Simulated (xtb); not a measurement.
xtb input (GFN2-xTB):

```bash
xtb mol.xyz --gfn 2 --ohess tight --chrg -1 --uhf 0
```
mol.xyz:
```
16

C     -0.32587578    -1.33938299    -1.62035163
Ge    -0.09897572    -0.10093910    -0.12875855
C     -0.13141718     1.84690938    -0.78063918
C     -1.50605976    -0.36384187     1.18423734
C      1.66347923    -0.42194164     0.72253856
H     -0.42818681    -2.32119923    -1.28784841
H      0.46372334    -1.26335974    -2.38441131
H      0.26506280     2.51330464    -0.05748618
H     -1.17378299     2.09757212    -1.03233776
H      0.46221737     1.91388764    -1.62943476
H     -2.52674505    -0.21998806     0.71785140
H     -1.50361064    -1.32974998     1.62402688
H     -1.39804426     0.37370555     2.00718169
H      1.75084233    -1.44847608     1.02174477
H      2.53816186    -0.20732056     0.00320863
H      1.82085540     0.16254543     1.59239888
```

End of the output:

```
   ------------------------------------------------------------------------
    298.15    0.113259E-01    0.139855E+00    0.463196E-01    0.935352E-01
   ------------------------------------------------------------------------

         :::::::::::::::::::::::::::::::::::::::::::::::::::::
         ::                  THERMODYNAMIC                  ::
         :::::::::::::::::::::::::::::::::::::::::::::::::::::
         :: total free energy         -16.102982012559 Eh   ::
         ::.................................................::
         :: total energy              -16.196517219459 Eh   ::
         :: zero point energy           0.128528882416 Eh   ::
         :: G(RRHO) w/o ZPVE           -0.034993675516 Eh   ::
         :: G(RRHO) contrib.            0.093535206900 Eh   ::
         :::::::::::::::::::::::::::::::::::::::::::::::::::::

optimized geometry written to: xtbopt.xyz

           -------------------------------------------------
          | TOTAL ENERGY              -16.196517219459 Eh   |
          | TOTAL ENTHALPY            -16.056662458611 Eh   |
          | TOTAL FREE ENERGY         -16.102982012559 Eh   |
          | GRADIENT NORM               0.000199766717 Eh/α |
          | HOMO-LUMO GAP               5.016238498129 eV   |
           -------------------------------------------------

------------------------------------------------------------------------
------------------------------------------------------------------------
 total:
 SCF:
 ANC optimizer:
 analytical hessian:
```

It need not be the lowest isomer of its formula. Whether it binds its extra electron was not tested at this geometry.
